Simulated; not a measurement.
Input file for the program: R-SVWN5/def2-TZVPP on acetic acid (SMILES CC(=O)O).

Input for the program:
```yaml
crystal:
  periodic: [false, false, false]
  atoms:
    - {symbol: C, position_ang: [-0.96261303, -0.06600227, 0.02080278]}
    - {symbol: C, position_ang: [0.48527566, 0.32610581, -0.03728403]}
    - {symbol: O, position_ang: [0.91217950, 1.44499007, -0.14635609]}
    - {symbol: O, position_ang: [1.29761928, -0.75600116, 0.04935393]}
    - {symbol: H, position_ang: [-1.19264755, -0.75204059, -0.79544722]}
    - {symbol: H, position_ang: [-1.58328603, 0.82196767, -0.05118906]}
    - {symbol: H, position_ang: [-1.16588070, -0.59139793, 0.95486708]}
    - {symbol: H, position_ang: [2.20935287, -0.42762161, 0.00525261]}
basis:
  gaussian:
    orbitals: def2-TZVPP
hamiltonian:
  xc: {name: SVWN5}
scf: {lower_state_search: off}
```

Give the final energy of this run.

-227.3968 hartree.
